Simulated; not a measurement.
Worked example: self-consistent single point of CdTe (R3m, 2 atoms in the cell) in the unnamed code.

Computed with PBE, norm-conserving files (source: dft) (plane waves; the unnamed code).

```
CELL_PARAMETERS angstrom
      0.00000     3.24972     3.24972
      3.24972     0.00000     3.24972
      3.24972     3.24972     0.00000
ATOMIC_POSITIONS crystal
  Cd 0.00444 0.00444 0.00444
  Te 0.25000 0.25000 0.25000
```

Reference input (self-consistent single point, DFT, PBE, plane waves, default PAW files): basis.ecutwfc = 420 eV; kpoints.mp_grid.grid = 7 7 7; hamiltonian.xc = pbe; hamiltonian.pseudopotentials = {kind: paw} (the program's default PAW files); scf.occupations.method = fermi_dirac; scf.occupations.width = 0.05 eV. This run's input differs from it in these lines:

Input for the unnamed code:
```diff
@@ -9,3 +9,3 @@
 basis:
-  ecutwfc: 420.0
+  ecutwfc: 950.0
 kpoints:
@@ -14,3 +14,3 @@
   xc: pbe
-  pseudopotentials: { kind: paw }
+  pseudopotentials: { kind: nc, source: dft }
 scf:
```

The program printed (abridged):

```
SCF iter   1: F=—  HF=-7731.654991 eV  |F-HF|=—  |Δ(HF+E_count)|=         —  Δρ=2.63e-2  dr2=2.99e-1  ethr=3.10e-3  ⟨swp⟩=9.8  Hψ=6269  notcnv=0
all-band conjugate gradients solve this SCF's bands
preconditioner: auto → none
SCF iter   2: F=—  HF=-7731.584533 eV  |F-HF|=—  |Δ(HF+E_count)|=   7.05e-2  Δρ=9.05e-3  dr2=4.59e-2  ethr=8.30e-4  ⟨swp⟩=4.7  Hψ=2818  notcnv=0
SCF iter   3: F=—  HF=-7731.578823 eV  |F-HF|=—  |Δ(HF+E_count)|=   5.71e-3  Δρ=4.63e-3  dr2=8.56e-3  ethr=1.28e-4  ⟨swp⟩=3.2  Hψ=1654  notcnv=0
SCF iter   4: F=—  HF=-7731.578456 eV  |F-HF|=—  |Δ(HF+E_count)|=   3.67e-4  Δρ=7.84e-4  dr2=1.29e-4  ethr=2.38e-5  ⟨swp⟩=3.7  Hψ=2329  notcnv=0
SCF iter   5: F=—  HF=-7731.578496 eV  |F-HF|=—  |Δ(HF+E_count)|=   4.02e-5  Δρ=9.07e-5  dr2=4.58e-6  ethr=3.58e-7  ⟨swp⟩=2.9  Hψ=1897  notcnv=0
SCF iter   6: F=—  HF=-7731.578252 eV  |F-HF|=—  |Δ(HF+E_count)|=   2.44e-4  Δρ=3.13e-5  dr2=6.62e-7  ethr=1.27e-8  ⟨swp⟩=2.8  Hψ=1692  notcnv=0
SCF iter   7: F=-7731.578252 eV  HF=-7731.578252 eV  |F-HF|=1.54e-8  |Δ(HF+E_count)|=   1.50e-7  Δρ=7.17e-6  dr2=1.40e-8  ethr=2.78e-10  ⟨swp⟩=11.6  Hψ=6445  notcnv=0
SCF 1 converged in 7 iterations: F = -7731.578252 eV  dr2 = 1.40e-8
Free energy (F): -7731.578252 eV
Internal energy: -7731.578246 eV  (E = F + TS)
E sigma→0 (E₀):  -7731.578249 eV
Entropy (-TS):   -0.000006 eV (-0.003 meV/atom)
Fermi energy:    7.840926 eV
--- Forces (eV/Å), atoms counted from 1 ---
  atom   1  Cd    -0.14421232    -0.14421232    -0.14421232
  atom   2  Te     0.14421027     0.14421027     0.14421027
--- Stress (GPa, compression-positive) ---
        2.238385       0.460050       0.460050
        0.460050       2.238385       0.460050
        0.460050       0.460050       2.238385
  P = ⅓ Tr σ = 2.2384 GPa (22.384 kbar)
  The stress holds the Pulay correction. Without it, at fixed plane waves, as pw.x and ABINIT print it: P = 1.6555 GPa
```

The run converged in 7 iterations. Against the reference run the pressure moves little (2.22 to 2.24 GPa), the largest force moves little (0.249 to 0.250 eV/Å) and the gap on the mesh hardly changes (0.725 to 0.724 eV).

The starting cell has typed, rounded lattice constants, without a prior relaxation at this level. Its lattice was rescaled by up to half a per cent. One atom was moved a little off its site on purpose. Spin-orbit coupling is off. The unnamed code's pressure includes its estimate of the finite-basis (Pulay) stress. Without the estimate this run gives 1.66 GPa. The cutoff lies below the one recommended for these files.

Cost on one core of a shared machine: roughly 40 s.
